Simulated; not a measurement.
## What K3AuS (built on the sites of a database entry of K3AuO) distorts into

Aim: this structure of K3AuS (built on the sites of a database entry of K3AuO) is to be tested for unstable modes, and one is followed downhill.

Program: an electronic-structure code. Level of theory: DFT PBEsol, scalar-relativistic, plane waves, PAW. Results are calculated unless marked as measured.

The structure was built from a prototype and need not be the compound's stable phase.

## (1) The structure

The structure is cubic, space group Pm-3m (No. 221). The conventional cell has a = 5.912 Å, b = 5.912 Å, c = 5.912 Å, α = 90.00°, β = 90.00°, γ = 90.00°. K has 2 S at 2.96 Å nearest. Nearest to Au lie 12 K at 4.18 Å. Nearest to S lie 6 K at 2.96 Å. Farther neighbours and most contacts between anions are not listed.

## (2) Phonons on a q mesh

The cell comes from relaxations at this level that are not shown. Stability and thermal properties need the whole zone. Linear response on a 2×2×2 q mesh gives force constants as far as a supercell of that size would, and the tensors from the zone-centre run are typed in so that the long-range dipole term is interpolated apart.

input.yaml

```yaml
crystal:
  lattice:
    - [5.9119141002, 0.0, 0.0]
    - [0.0, 5.9119141002, 0.0]
    - [0.0, 0.0, 5.9119141002]
  atoms:
    - { symbol: K, position: [0.5, 0.5, 0.0] }
    - { symbol: K, position: [0.0, 0.5, 0.5] }
    - { symbol: K, position: [0.5, 0.0, 0.5] }
    - { symbol: Au, position: [0.0, 0.0, 0.0] }
    - { symbol: S, position: [0.5, 0.5, 0.5] }
kpoints:
  mp_grid: { grid: [4, 4, 4] }
hamiltonian:
  xc: pbesol
scf:
  occupations: { method: fixed }
output:
  eigenvalues: true
phonons:
  method: dfpt
  qmesh: [2, 2, 2]
  temperatures: { t_max: 1000, t_step: 50 }
  qpath:
    path:
      - [[0.0, 0.0, 0.0], [0.0, 0.5, 0.0], [0.5, 0.5, 0.0], [0.0, 0.0, 0.0], [0.5, 0.5, 0.5], [0.0, 0.5, 0.0]]
      - [[0.5, 0.5, 0.5], [0.5, 0.5, 0.0]]
    npoints: 10
  non_analytic_term:
    high_frequency_dielectric_tensor: [[3.47, 0.0, 0.0], [0.0, 3.47, 0.0], [0.0, 0.0, 3.47]]
    born_effective_charges:
      - { species: K, tensor: [[1.1104, 0.0, 0.0], [0.0, 1.1104, 0.0], [0.0, 0.0, 1.1676]] }
      - { species: K, tensor: [[1.1676, 0.0, 0.0], [0.0, 1.1104, 0.0], [0.0, 0.0, 1.1104]] }
      - { species: K, tensor: [[1.1104, 0.0, 0.0], [0.0, 1.1676, 0.0], [0.0, 0.0, 1.1104]] }
      - { species: Au, tensor: [[-1.232, 0.0, 0.0], [0.0, -1.232, 0.0], [0.0, 0.0, -1.232]] }
      - { species: S, tensor: [[-2.1565, 0.0, 0.0], [0.0, -2.1565, 0.0], [0.0, 0.0, -2.1565]] }
    source: "zone-centre run at this cell"
```

The run is started by

```sh
dft run input.yaml --threads 8 --pin off --max-ram 14336MiB --backend cpu --events-out ev --progress --plain --runs-dir out
```

Numbers of over 12 decimals in the logs are rounded to 6 here.

Log:

```text
Engine: dft, aarch64-unknown-linux-gnu
Pseudopotentials: kind: paw
Pseudopotential: K, paw, valence charge 9, recommended cutoff 420 eV (normal), K.paw
Pseudopotential: Au, paw, valence charge 19, recommended cutoff 420 eV (normal), Au.paw
Pseudopotential: S, paw, valence charge 6, recommended cutoff 420 eV (normal), S.paw
Functional definition: PBEsol
  exchange = pbesol_x
  correlation = pbesol_c
Crystal: 5 atoms, lattice volume = 206.626 Å³
Basis set: ecut = 420 eV, 3959 PW (Γ), exchange–correlation on 80×80×80 points (8 copies of the dense FFT grid, shifted against one another)
Bands: 32, of which v1, the nominal top of the filled ones, is band 26 counted from 1 (25 counted from 0)
Symmetry: 48 space group operations
k-points: 10 of 64
Non-local potential: K, projectors of the file, l = 0: 3, l = 1: 2, l = 2: 2
Non-local potential: Au, projectors of the file, l = 0: 3, l = 1: 2, l = 2: 2, l = 3: 1
Non-local potential: S, projectors of the file, l = 0: 2, l = 1: 2, l = 2: 2
PAW form: soft (Blöchl's): semilocal exchange-correlation on the pseudo side does not see the compensation charge
PAW frozen core: K, regenerated for the run's functional, and the local potential with it (the file was generated under x = pbe(κ = 0.804, μ = 0.219515), c = pbe(β = 0.066725))
PAW frozen core: Au, regenerated for the run's functional, and the local potential with it (the file was generated under x = pbe(κ = 0.804, μ = 0.219515), c = pbe(β = 0.066725))
PAW frozen core: S, regenerated for the run's functional, and the local potential with it (the file was generated under x = pbe(κ = 0.804, μ = 0.219515), c = pbe(β = 0.066725))
PAW one-centre angular grid: K, 110 points (default); XC on 64 Gauss nodes
PAW one-centre angular grid: Au, 590 points (default); XC on 64 Gauss nodes
PAW one-centre angular grid: S, 110 points (default); XC on 64 Gauss nodes
Initial density: superposition of atomic densities (neutral atoms: chi_scale 0, normalization atom), corrected by the library's trained network
Initial wavefunctions: pseudopotential atomic-orbital guess
Functional: x = pbesol(κ = 0.804, μ = 0.123457), c = pbesol(β = 0.046)
SCF iter   1: F=—  HF=-18442.796872 eV  |F-HF|=—  |Δ(HF+E_count)|=         —  Δρ=2.04e-3  dr2=1.19e-2  ethr=1.77e-3  ⟨swp⟩=5.1  Hψ=1084  notcnv=0  defer=31
preconditioner: auto → Resta (q_TF=auto, 2.168 Å⁻¹)  ε∞=3.0  [insulator: Δε(μ)=1.587 eV  Ē_g=11.289 eV  n_scr=32 (ndim 8)  ℏωp=15.9 eV  f_vac=0.185  ε∞_Penn≈3.0]
SCF iter   2: F=—  HF=-18442.796645 eV  |F-HF|=—  |Δ(HF+E_count)|=   2.27e-4  Δρ=8.68e-4  dr2=1.75e-3  ethr=2.29e-5  ⟨swp⟩=2.2  Hψ=535  notcnv=0  defer=35
SCF iter   3: F=—  HF=-18442.797019 eV  |F-HF|=—  |Δ(HF+E_count)|=   3.73e-4  Δρ=3.40e-4  dr2=2.59e-4  ethr=3.36e-6  ⟨swp⟩=2.0  Hψ=514  notcnv=0  defer=35
SCF iter   4: F=—  HF=-18442.797185 eV  |F-HF|=—  |Δ(HF+E_count)|=   1.67e-4  Δρ=1.19e-4  dr2=6.08e-5  ethr=4.99e-7  ⟨swp⟩=2.0  Hψ=420  notcnv=0  defer=35
SCF iter   5: F=—  HF=-18442.797225 eV  |F-HF|=—  |Δ(HF+E_count)|=   3.94e-5  Δρ=4.32e-5  dr2=3.94e-6  ethr=1.17e-7  ⟨swp⟩=2.0  Hψ=395  notcnv=0  defer=22
SCF iter   6: F=—  HF=-18442.797226 eV  |F-HF|=—  |Δ(HF+E_count)|=   1.18e-6  Δρ=1.22e-5  dr2=4.12e-7  ethr=7.58e-9  ⟨swp⟩=2.0  Hψ=407  notcnv=0  defer=18
SCF iter   7: F=—  HF=-18442.797227 eV  |F-HF|=—  |Δ(HF+E_count)|=   1.19e-6  Δρ=2.65e-6  dr2=2.33e-8  ethr=7.93e-10  ⟨swp⟩=2.1  Hψ=487  notcnv=0  defer=18
SCF iter   8: F=—  HF=-18442.797227 eV  |F-HF|=—  |Δ(HF+E_count)|=   9.36e-8  Δρ=5.29e-7  dr2=6.33e-10  ethr=4.47e-11  ⟨swp⟩=2.0  Hψ=490  notcnv=0  defer=18
SCF iter   9: F=—  HF=-18442.797227 eV  |F-HF|=—  |Δ(HF+E_count)|=  8.69e-10  Δρ=1.40e-7  dr2=5.25e-11  ethr=1.22e-12  ⟨swp⟩=2.6  Hψ=544  notcnv=0  defer=18
SCF iter  10: F=-18442.797227 eV  HF=-18442.797227 eV  |F-HF|=3.64e-12  |Δ(HF+E_count)|=  7.28e-12  Δρ=1.61e-8  dr2=4.44e-13  ethr=1.00e-12  ⟨swp⟩=12.0  Hψ=1866  notcnv=0
SCF 1 converged in 10 iterations: F = -18442.797227 eV  dr2 = 4.44e-13
  greatest PAW one-centre occupation: 1.001 electrons in one spin orbital (limit 2), on the Au atom at site 3 (counted from 0), in its partial waves of l = 0
NSCF: frozen V_eff on 10 k-points
NSCF: frozen V_eff on 27 k-points
DFPT response loops at q = (0, 0, 0) (fractional): preconditioner auto → none (the input reference at scf.mixing.eps_inf says where Resta's filter doesn't serve); β = 0.50; Broyden in place of MSR1
NSCF: frozen V_eff on 54 k-points
DFPT response loops at q = (0, 0, -0.5) (fractional): mixed as the last ones told, above
NSCF: frozen V_eff on 54 k-points
DFPT response loops at q = (0, -0.5, -0.5) (fractional): mixed as the last ones told, above
NSCF: frozen V_eff on 54 k-points
DFPT response loops at q = (-0.5, -0.5, -0.5) (fractional): mixed as the last ones told, above
SCF converged after 10 iterations
Free energy (F): -18442.797227 eV
Harris-Foulkes:  -18442.797227 eV  (|F-HF|=3.64e-12)
Internal energy: -18442.797227 eV  (E = F + TS)
E sigma→0 (E₀):  -18442.797227 eV
Fermi energy:    2.470841 eV
--- Per-component energies (eV) ---
  E_band       = -853.135658
  E_kinetic    = 1477.012049
  E_local      = -5562.110441  (includes V_loc(G=0)·N_el)
  E_nonlocal   = 146.815018
  E_hartree    = 2198.345141
  E_xc         = -722.245103
  E_vxc        = -851.525254  (∫ρ·V_xc dr)
  E_paw        = -12436.677945  (= ΣΔE_a)
  E_vpaw       = -460.018667  (= ΣTr[D̂ρ^β])
  E_aug_tail   = 0.001362  (compensation charges beyond the density's cutoff)
  E_ewald      = -3544.632393
  E_core_change = 0.695084  (= ΣΔE_core)
  E_smearing   = -0.000000  (= −TS)
  E_closure    = 0.000000  (closes the sum)
  Σ components = -18442.797227   (vs F -18442.797227, Δ=0.00e0)
--- Band table (eV; the first three rows and the last of 10) ---
  k-point 0: bands = [... 22 lower, 0.8773, 2.4708, 2.4708, 2.4708, 6.6722, 6.6722, 6.6722, 6.7983, ... 2 higher]
  k-point 1: bands = [... 22 lower, 0.9363, 2.2063, 2.4534, 2.4534, 4.9440, 6.2972, 6.2972, 7.0950, ... 2 higher]
  k-point 2: bands = [... 22 lower, 1.0366, 2.0640, 2.4363, 2.4363, 4.1322, 6.0948, 6.0948, 7.6017, ... 2 higher]
  k-point 9: bands = [... 22 lower, 1.4602, 1.6883, 1.6883, 1.6883, 5.1873, 5.1873, 5.1873, 7.6499, ... 2 higher]
--- Phonons (Γ-DFPT): 4 representative perturbations + reference (Σ response iterations 13) ---
  ASR residual: 9.556e-5 → 0.000e0 eV/Å²; symmetrization residual: 5.169e-6 eV/Å²
  ASR residual per site (eV/Å²): 8.64e-6 8.64e-6 8.64e-6 4.76e-6 9.56e-5
  Γ frequencies (cm⁻¹): -33.87 -33.87 -33.87 -21.29 -21.29 -21.29 0.00 0.00 0.00 78.97 78.97 78.97 239.43 239.43 239.43
--- Phonons (arbitrary-q DFPT): 4 irreducible q on the 2×2×2 mesh ---
  q = [0.0000, 0.0000, 0.0000] (star 1, of the zone-centre solve; hermiticity 2.33e-6, symmetrization 2.46e-12): -33.87 -33.87 -33.87 -21.29 -21.29 -21.29 -0.00 0.00 0.00 78.97 78.97 78.97 239.43 239.43 239.43
  q = [0.0000, 0.0000, -0.5000] (star 3, 9 solved perturbations in 216 linear systems a pass and spin channel, the states on 27 of 64 k-point pairs; hermiticity 2.74e-6, symmetrization 3.75e-7): -28.61 -28.61 -21.74 -21.74 15.61 21.87 29.87 29.87 70.27 76.45 76.45 186.92 212.86 239.59 239.59
  q = [0.0000, -0.5000, -0.5000] (star 3, 9 solved perturbations in 216 linear systems a pass and spin channel, the states on 27 of 64 k-point pairs; hermiticity 3.92e-6, symmetrization 5.91e-7): -52.83 -35.56 -35.56 -11.86 23.34 23.34 42.58 42.58 68.52 90.36 168.95 199.91 199.91 200.51 239.69
  q = [-0.5000, -0.5000, -0.5000] (star 1, 4 solved perturbations in 81 linear systems a pass and spin channel, the states on 27 of 64 k-point pairs; hermiticity 1.58e-6, symmetrization 6.76e-7): -53.27 -53.27 -53.27 -29.81 -29.81 -29.81 68.35 68.35 68.35 168.80 168.80 201.92 201.92 201.92 206.92
  sum rule: each row above includes the acoustic sum rule's correction from the zone centre's row sums; it moved no ω² by more than (0.90 cm⁻¹)²
  mesh force constants: q→R imaginary residual 3.43e-18; ASR residual 9.556e-5 → 0.000e0 eV/Å²; symmetrization residual 2.665e-15 eV/Å²
  interpolated dispersion: 63 rows × 15 modes
  density of states and harmonic sums: on the 12×12×12 q-mesh, interpolated from the force constants of a 2×2×2 supercell (with the dipole–dipole term of supplied tensors)
  largest difference from the sums on the solved wave vectors: F 1.19e-1 eV, S 1.43e-4 and C_V 3.67e-5 eV/K
  zero-point energy: 0.077102 eV/cell   skipped modes (ω ≤ 0): 434, of them read as no rigid motion or as one in doubt: 431 (5.154e0 modes/cell left out, lowest -53.27 cm⁻¹)   left out of the sums: 3.44e-1 of the cell's modes: C_V's classical limit lies that fraction below 3 k_B per atom; for a crystal, a wire or a layer, F and S can be off by more, and a phonons.interpolated_qmesh denser along its periods is the remedy for the sampling
```

The job ended after 1.8 min (8 threads of Arm Neoverse N1, shared host; peak memory 1.2 GiB; 13 min of CPU time).

This step gave:

| Item | Value |
| --- | --- |
| gap on the k-mesh | 1.661 eV |
| volume per atom | 41.33 Å³ |
| sum-rule residual before enforcement | 9.56e-5 eV/Å² |
| lowest frequency on the path | -53.27 cm⁻¹ |
| point group | m-3m |
| highest frequency on the path or at a solved wavevector | 262.3 cm⁻¹ |
| highest optical mode at the zone centre (no LO-TO term) | 239.4 cm⁻¹ |
| lowest optical zone-centre mode | -33.87 cm⁻¹ |
| lowest mode on the q mesh (acoustic modes at Γ apart) | -53.27 cm⁻¹ |

Frequencies (cm⁻¹) solved at each irreducible wavevector; negative means imaginary. Frequencies by wavevector, by row:

```
q in reciprocal lattice units  star  mode 1  mode 2  mode 3  mode 4  mode 13  mode 14  mode 15
                        0 0 0     1   -33.9   -33.9   -33.9   -21.3    239.4    239.4    239.4
                     0 0 -0.5     3   -28.6   -28.6   -21.7   -21.7    212.9    239.6    239.6
                  0 -0.5 -0.5     3   -52.8   -35.6   -35.6   -11.9    199.9    200.5    239.7
               -0.5 -0.5 -0.5     1   -53.3   -53.3   -53.3   -29.8    201.9    201.9    206.9
```

Interpolated from a 2×2×2 q mesh, with the LO-TO term (at Γ the limit along the path; where Γ stands inside the path, tables give the limit on arrival). The phonon branches at the labelled points (cm⁻¹):

```
    point  branch 1  branch 2  branch 3  branch 4  branch 12  branch 13  branch 14  branch 15
        Γ       -34       -34       -21       -21        100        239        239        262
  halfway       -32       -32       -19       -19        132        240        240        248
        X       -29       -29       -22       -22        187        213        240        240
  halfway       -46       -28       -26       -23        184        206        233        240
        M       -53       -36       -36       -12        200        200        200        240
  halfway       -42       -29       -28       -17        134        225        240        246
        Γ       -34       -34       -21       -21        100        239        239        262
  halfway       -41       -38       -38       -21        135        226        226        246
        R       -53       -53       -53       -30        202        202        202        207
  halfway       -47       -43       -36       -26        183        203        226        237
        X       -29       -29       -22       -22        187        213        240        240
jump to R       -53       -53       -53       -30        202        202        202        207
  halfway       -53       -44       -44       -27        196        201        201        232
        M       -53       -36       -36       -12        200        200        200        240
```

Symmetry leaves 4 wavevectors to solve. The lowest mode among them, the acoustic zeros apart, lies at q = (-0.5, -0.5, -0.5) and is imaginary, 53.3i cm⁻¹, so the energy falls along it.

## (3) The mode frozen in, largest atomic shift 0 Å

The mode followed lies at q = (-0.5, -0.5, -0.5) with frequency 53.3i cm⁻¹ and is 3-fold degenerate, the softest among the wavevectors solved. At small amplitude the distorted cell has space group no. 140 by a symmetry search on the positions. The undistorted cell that holds it gives the zero of energy on the same k mesh.

System of this step: K3AuS (built on the sites of a database entry of K3AuO). The structure is cubic, space group Pm-3m (No. 221). Conventional cell: a = 5.912 Å, b = 5.912 Å, c = 5.912 Å, α = 90.00°, β = 90.00°, γ = 90.00°. Nearest to K lie 2 S at 2.96 Å. Nearest to Au lie 12 K at 4.18 Å. Nearest to S lie 6 K at 2.96 Å. Farther neighbours and most contacts between anions are not listed.

input.yaml

```yaml
crystal:
  lattice:
    - [5.9119141002, 5.9119141002, 0.0]
    - [5.9119141002, 0.0, 5.9119141002]
    - [5.9119141002, 0.0, -5.9119141002]
  atoms:
    - { symbol: K, position: [0.5, 0.0, 0.0] }
    - { symbol: K, position: [0.5, 0.5, 0.5] }
    - { symbol: K, position: [0.5, 0.0, 0.5] }
    - { symbol: K, position: [0.5, 0.5, 0.0] }
    - { symbol: K, position: [0.0, 0.5, 0.0] }
    - { symbol: K, position: [0.0, 0.0, 0.5] }
    - { symbol: Au, position: [0.0, 0.0, 0.0] }
    - { symbol: Au, position: [0.0, 0.5, 0.5] }
    - { symbol: S, position: [0.5, 0.25, 0.75] }
    - { symbol: S, position: [0.5, 0.75, 0.25] }
kpoints:
  mp_grid: { grid: [4, 4, 4] }
hamiltonian:
  xc: pbesol
scf:
  occupations: { method: gaussian, width: 0.02 }
output:
  forces: true
  stress: true
  eigenvalues: true
```

Log:

```text
[...]
Crystal: 10 atoms, lattice volume = 413.251 Å³
Basis set: ecut = 420 eV, 7991 PW (Γ), exchange–correlation on 120×120×120 points (8 copies of the dense FFT grid, shifted against one another)
Bands: 63, of which v1, the nominal top of the filled ones, is band 52 counted from 1 (51 counted from 0)
Symmetry: 96 space group operations
[...]
k-points: 8 of 64
[...]
k-point 0: bands = [... 48 lower, 1.6870, 2.4694, 2.4694, 2.4694, 5.1873, 5.1873, 5.1873, 6.6722, ... 5 higher]
  k-point 1: bands = [... 48 lower, 1.7911, 2.3327, 2.3327, 2.4260, 5.1661, 5.2410, 5.2410, 5.5349, ... 5 higher]
  k-point 2: bands = [... 48 lower, 2.0355, 2.0355, 2.1552, 2.1552, 5.0806, 5.0806, 5.4701, 5.4701, ... 5 higher]
  k-point 7: bands = [... 48 lower, 2.0056, 2.0056, 2.3958, 2.3958, 4.5217, 4.5217, 5.4200, 5.4200, ... 5 higher]
[key lines of the parts left out:]
SCF converged after 7 iterations
Free energy (F): -36885.596067 eV
Fermi energy:    3.300828 eV
P = ⅓ Tr σ = 0.0066 GPa (0.066 kbar)
```

It took 3.4 s on 8 threads; peak memory 1.2 GiB; 21 s of CPU time.

This step gave:

| Property | Result |
| --- | --- |
| pressure | 0.006581 GPa |
| gap on the k-mesh | 1.663 eV |
| energy from the undistorted cell | 0 meV/atom |

At this level the gap is 1.66 eV on the k-mesh of the self-consistent run, which can miss the band edges.

## (4) The mode frozen in, largest atomic shift 0.6 Å

The atoms are moved along the unstable eigenvector, the largest shift by 0.6 Å, with the cell fixed.

input.yaml, as its differences from that of step 3:

```diff
@@ -6,6 +6,6 @@
   atoms:
-    - { symbol: K, position: [0.5, 0.0, 0.0] }
-    - { symbol: K, position: [0.5, 0.5, 0.5] }
-    - { symbol: K, position: [0.5, 0.0, 0.5] }
-    - { symbol: K, position: [0.5, 0.5, 0.0] }
+    - { symbol: K, position: [0.5, -0.0507449863, -0.0507449863] }
+    - { symbol: K, position: [0.5, 0.5507449863, 0.5507449863] }
+    - { symbol: K, position: [0.5, 0.0507449863, 0.4492550137] }
+    - { symbol: K, position: [0.5, 0.4492550137, 0.0507449863] }
     - { symbol: K, position: [0.0, 0.5, 0.0] }
```

Log:

```text
[...]
Crystal: 10 atoms, lattice volume = 413.251 Å³
Basis set: ecut = 420 eV, 7991 PW (Γ), exchange–correlation on 120×120×120 points (8 copies of the dense FFT grid, shifted against one another)
Bands: 63, of which v1, the nominal top of the filled ones, is band 52 counted from 1 (51 counted from 0)
Symmetry: 16 space group operations
[...]
k-points: 13 of 64
[...]
k-point 0: bands = [... 48 lower, 1.7916, 2.4194, 2.4194, 2.5217, 5.1289, 5.1685, 5.1685, 6.5028, ... 5 higher]
  k-point 1: bands = [... 48 lower, 1.8711, 2.3082, 2.3439, 2.4399, 5.1562, 5.2122, 5.2215, 5.4940, ... 5 higher]
  k-point 2: bands = [... 48 lower, 2.0898, 2.0898, 2.1888, 2.1888, 5.0663, 5.0663, 5.4479, 5.4479, ... 5 higher]
  k-point 12: bands = [... 48 lower, 2.0727, 2.3822, 2.3822, 2.4459, 4.1083, 5.0140, 5.0140, 6.1524, ... 5 higher]
[key lines of the parts left out:]
SCF converged after 7 iterations
Free energy (F): -36885.814986 eV
Fermi energy:    3.315003 eV
P = ⅓ Tr σ = -0.3316 GPa (-3.316 kbar)
```

The job ended after 5 s (8 threads; peak memory 1.4 GiB).

Numbers from this step:

```
pressure                         : -0.3316 GPa
gap on the k-mesh                : 1.587 eV
energy from the undistorted cell : -21.89 meV/atom
```

The energy, extrapolated to zero smearing, is -21.89 meV/atom against the undistorted cell.

The run ends at a pressure of -0.33 GPa, with forces up to 0.12 eV/Å.

## (5) Energy along the mode, all amplitudes (two of the runs are shown above)

An imaginary frequency means negative curvature, so the energy should fall and then rise again as anharmonic terms take over.

This step gave:

```yaml
depth_at_the_lowest_point_sampled: 21.89 meV/atom
largest_atomic_shift_at_that_point: 0.6 Å
```

Energy from the parent against largest atomic shift:

```
largest atomic shift (Å)  energy from the parent (meV/atom)
                   0.000                                  0
                   0.040                              -0.13
                   0.080                             -0.519
                   0.140                              -1.57
                   0.220                              -3.80
                   0.320                              -7.72
                   0.450                              -14.1
                   0.600                              -21.9
```

Displacement at unit largest shift by atom:

```
atom  x (Å)  y (Å)  z (Å)  size
  K1  -1.00   0.00   0.00  1.00
  K2   1.00   0.00   0.00  1.00
  K3   0.00   0.00   1.00  1.00
  K4   0.00   0.00  -1.00  1.00
  K5   0.00   0.00   0.00  0.00
  K6   0.00   0.00   0.00  0.00
 Au7   0.00   0.00   0.00  0.00
 Au8   0.00   0.00   0.00  0.00
  S9   0.00   0.00   0.00  0.00
 S10   0.00   0.00   0.00  0.00
```

The lowest of the steps tried is the last one, at 0.6 Å, 21.9 meV/atom below the parent; the bottom of the well need not coincide with a step.

(Continued in part 2 of 2.)

[Logs are printed without paths, hosts, clocks, repeated set-up lines and the standing remarks that a program may print on its own settings, such as how far it seeks lower states.]

[Hosts, paths, dates, database ids (printed as entryN), source tags and the programs' standing remarks are cut or masked in the printed files.]
